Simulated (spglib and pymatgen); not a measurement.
**Ta3AlB8: a form to analyse**

A powder of Ta₃AlB₈ is hexagonal.

Simulated powder pattern, Ag Kα, λ = 0.560885 Å (kinematic, ideal powder, no thermal factors, no anomalous dispersion; the 18 strongest lines at most, above 1 %, up to 2θ = 30°):

| 2θ (°) | I/Imax (%) |
|---|---|
| 2.39 | 77 |
| 4.78 | 16 |
| 7.17 | 4.1 |
| 9.57 | 38 |
| 12.20 | 75 |
| 12.43 | 13 |
| 13.11 | 10 |
| 14.16 | 5.4 |
| 15.52 | 100 |
| 17.12 | 9.3 |
| 19.20 | 9.9 |
| 21.21 | 23 |
| 22.81 | 28 |
| 23.31 | 24 |
| 24.53 | 12 |
| 24.90 | 4.8 |
| 26.39 | 22 |
| 28.76 | 18 |

Q: What lattice and cell parameters give these lines?

A: Centring P, a = b = 3.048 Å, c = 13.452 Å, α = β = 90.00°, γ = 120.00°. Lines: 2.39° (0001), 4.78° (0002), 7.17° (0003), 9.57° (0004), 12.20° (1 0 -1 0), 12.43° (1 0 -1 1), 13.11° (1 0 -1 2), 14.16° (1 0 -1 3), 15.52° (1 0 -1 4), 17.12° (1 0 -1 5), 19.20° (0008), 21.21° (1 1 -2 0), 22.81° (1 0 -1 8), 23.31° (1 1 -2 4), 24.53° (2 0 -2 0), 24.90° (1 0 -1 9), 26.39° (2 0 -2 4), 28.76° (1 1 -2 8). The structure behind the pattern has space group P6/mmm (No. 191); the lines alone need not fix it.

Coordinates from mp-1217997 of the Materials Project (computed, not measured). Worked out with spglib and pymatgen to 0.01 Å.
